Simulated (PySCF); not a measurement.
Gas-phase reaction: HBNH + H₂BNH₂ = 2 BH₃ + 2 N

Computed with PySCF and rigid-rotor harmonic-oscillator thermochemistry at 1 bar. † marks an energy on the PBE0/def2-TZVP geometry and frequencies. MP2 and CCSD(T) freeze the core. Open shells (unrestricted): N (multiplicity 4); the rest are closed-shell singlets. B3LYP is the form with VWN-RPA correlation. HBNH, H₂BNH₂: computed as isolated molecules; such fragments, hydroxides, amides, oligomers or adducts are transient or little studied in the gas. MP2 isn't extrapolated to the basis-set limit. CCSD(T) isn't extrapolated to the basis-set limit.

```json
[
 {"level": "B3LYP/def2-TZVP†", "ΔH°(298 K), kJ": "[?]"},
 {"level": "BLYP/def2-TZVP†", "ΔH°(298 K), kJ": "1226"},
 {"level": "CCSD(T)/def2-SVP†", "ΔH°(298 K), kJ": "1076"},
 {"level": "CCSD(T)/def2-TZVPP†", "ΔH°(298 K), kJ": "[?]"},
 {"level": "M06-2X/def2-TZVP†", "ΔH°(298 K), kJ": "[?]"},
 {"level": "MP2/def2-TZVPP†", "ΔH°(298 K), kJ": "1180"},
 {"level": "PBE/def2-TZVP†", "ΔH°(298 K), kJ": "1276"},
 {"level": "r2SCAN/def2-TZVP†", "ΔH°(298 K), kJ": "1171"},
 {"level": "LDA/def2-TZVP†", "ΔH°(298 K), kJ": "[?]"}
]
```

### Question
Fill in the missing entries.

### Answer

- B3LYP/def2-TZVP†, ΔH°(298 K), kJ: 1186
- CCSD(T)/def2-TZVPP†, ΔH°(298 K), kJ: 1115
- M06-2X/def2-TZVP†, ΔH°(298 K), kJ: 1179
- LDA/def2-TZVP†, ΔH°(298 K), kJ: 1472
